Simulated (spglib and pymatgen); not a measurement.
An unreduced description of a crystal follows.

```cif
data_Ca2Mo4O12Pr2
_chemical_formula_sum 'Ca2 Mo4 O12 Pr2'
_space_group_name_H-M_alt 'P 1'
_space_group_IT_number 1
_cell_length_a 9.74216
_cell_length_b 5.89727
_cell_length_c 5.59929
_cell_angle_alpha 90.000
_cell_angle_beta 124.633
_cell_angle_gamma 90.000
loop_
_space_group_symop_operation_xyz
  'x, y, z'
loop_
_atom_site_label
_atom_site_type_symbol
_atom_site_fract_x
_atom_site_fract_y
_atom_site_fract_z
_atom_site_occupancy
Ca1 Ca 0.23668 0.59738 0.98182 1
Ca2 Ca 0.73668 0.98618 0.98182 1
Mo1 Mo 0.48668 0.03998 0.24972 1
Mo2 Mo 0.98668 0.54358 0.24972 1
Mo3 Mo 0.48548 0.54538 0.74802 1
Mo4 Mo 0.98548 0.03818 0.74802 1
O1 O 0.53818 0.73818 0.50472 1
O2 O 0.04848 0.33758 0.61592 1
O3 O 0.22898 0.99378 0.10112 1
O4 O 0.42358 0.84048 0.88052 1
O5 O 0.43338 0.34598 0.99022 1
O6 O 0.93338 0.23758 0.99022 1
O7 O 0.54848 0.24598 0.61592 1
O8 O 0.74338 0.08618 0.39602 1
O9 O 0.24338 0.49738 0.39602 1
O10 O 0.92358 0.74308 0.88052 1
O11 O 0.72898 0.58978 0.10112 1
O12 O 0.03818 0.84538 0.50472 1
Pr1 Pr 0.73548 0.48358 0.51702 1
Pr2 Pr 0.23548 0.09998 0.51702 1
```

Problem. Determine the space group and list the independent atoms.

Solution. Monoclinic, point group m, Pearson symbol mP20; the primitive cell holds 20 atoms. Sites, in one of the equivalent choices of origin:

Space group Pc (No. 7); a = 5.5993 Å, b = 5.8973 Å, c = 9.7422 Å, α = 90.00°, β = 124.63°, γ = 90.00°

```csv
atom,site,symmetry,x,y,z
Ca,2a,1,0.2332,0.1944,0.2506
Pr,2a,1,0.7684,0.6918,0.2494
Mo,2a,1,0.9994,0.7536,0.9994
Mo,2a,1,0.5011,0.2482,0.0006
O,2a,1,0.3525,0.2020,0.7429
O,2a,1,0.1319,0.0487,0.9375
O,2a,1,0.7561,0.0536,0.5521
O,2a,1,0.8673,0.4542,0.0624
O,2a,1,0.2416,0.4458,0.4473
O,2a,1,0.6474,0.2944,0.2573
```

Coordinates from mp-1044742 of the Materials Project (computed, not measured). Analysis: spglib and pymatgen, 0.01 Å.
